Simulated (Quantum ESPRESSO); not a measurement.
## Habitual settings against a tight run: TiSi (P1, 2 atoms in the cell)

Self-consistent single point.

```yaml
crystal:
  lattice:
    - [3.79895, 0.00000, 0.00000]
    - [0.00000, 1.80669, 2.13948]
    - [0.00000, -1.80669, 2.13948]
  atoms:
    - { symbol: Ti, position: [0.99757, 0.04466, 0.03310] }
    - { symbol: Si, position: [0.50243, 0.55684, 0.56840] }
```

Method of the run: PBEsol, GBRV 1.5 ultrasoft (PBESOL) pseudopotentials (plane waves; Quantum ESPRESSO 7.5).

Base settings: ecutwfc = 50 Ry; ecutrho = 400 Ry; occupations = smearing; smearing = cold; degauss = 0.0147 Ry; potentials = {Ti: ti_pbesol_v1.4.uspp.F.UPF, Si: si_pbesol_v1.uspp.F.UPF}; K_POINTS = automatic 9 13 13 0 0 0; conv_thr = 1e-10 Ry; mixing_beta = 0.5.

Tight run (finer mesh or higher cutoff; not a proven limit): ecutwfc: 50 Ry → 70 Ry; ecutrho: 400 Ry → 560 Ry; conv_thr: 1e-10 Ry → 7.3e-11 Ry; K_POINTS: automatic 9 13 13 0 0 0 → automatic 13 18 18 0 0 0. It gave Fermi level (on the code's own zero) 13.16 eV; pressure -4.32 GPa; largest force (vector length) 0.306 eV/Å.

Quick runs, as changes from the base:
- A: the base itself
- B: ecutwfc: 50 Ry → 30 Ry; ecutrho: 400 Ry → 240 Ry; smearing: cold → mp; degauss: 0.0147 Ry → 0.019992 Ry; K_POINTS: automatic 9 13 13 0 0 0 → automatic 6 6 6 0 0 0
- C: ecutwfc: 50 Ry → 35 Ry; ecutrho: 400 Ry → 280 Ry; pseudopotentials: {Ti: ti_pbesol_v1.4.uspp.F.UPF, Si: si_pbesol_v1.uspp.F.UPF} → {Ti: ti_lda_v1.4.uspp.F.UPF, Si: si_lda_v1.uspp.F.UPF}; K_POINTS: automatic 9 13 13 0 0 0 → automatic 4 4 4 0 0 0 [LDA (PZ)]…
- D: smearing: cold → gauss; K_POINTS: automatic 9 13 13 0 0 0 → automatic 4 4 4 0 0 0
- E: ecutwfc: 50 Ry → 30 Ry; ecutrho: 400 Ry → 240 Ry; smearing: cold → mp; degauss: 0.0147 Ry → 0.019992 Ry; pseudopotentials: {Ti: ti_pbesol_v1.4.uspp.F.UPF, Si: si_pbesol_v1.uspp.F.UPF} → {Ti: ti_lda_v1.4.uspp.F.UPF, Si: si_lda_v1.uspp.F.UPF}; K_POINTS: automatic 9 13 13 0 0 0 → automatic 1 1 1 0 0 0 [LDA (PZ)]
- F: ecutwfc: 50 Ry → 35 Ry; ecutrho: 400 Ry → 280 Ry; K_POINTS: automatic 9 13 13 0 0 0 → automatic 8 8 8 0 0 0

Energies are extrapolated to zero smearing width, which holds to low order in the width alone (under cold and Methfessel-Paxton smearing the free energy itself is taken).

Dashes: time of B, C, D, E, under 30 s; energy of C, E, another energy zero.

† marks runs with another functional, U, potentials or spin treatment: their distance from the tight run is not a convergence error alone.

The count of work is k-points × plane waves × bands × iterations; it is no time. Core times come from one kind of shared machine and are given to one figure; runs under 30 s give none.

The starting cell comes from a database of computed structures (which also holds hypothetical and non-ambient phases and stackings), without a prior relaxation at this level. Its atoms were displaced at random from the sites of space group no. 38. Spin polarisation is off. In the base run, with a pressure of about -4 GPa the cell is away from its equilibrium volume at this level.

```csv
run,energy less tight (meV/atom),pressure less tight (GPa),largest miss in a force vector (eV/Å),count of work / tight,core time / tight (rough)
A,1.5,0.05,0.003,0.22,0.2
B,12.3,-0.42,0.011,0.014,–
C†,–,-3.97,0.063,0.0067,–
D,23.7,-0.43,0.018,0.0093,–
E†,–,-13.25,0.577,0.00015,–
F,3.9,0.05,0.007,0.044,0.05
```

Among the runs at the tight run's level, the energy misses run from 1.5 to 23.7 meV/atom.
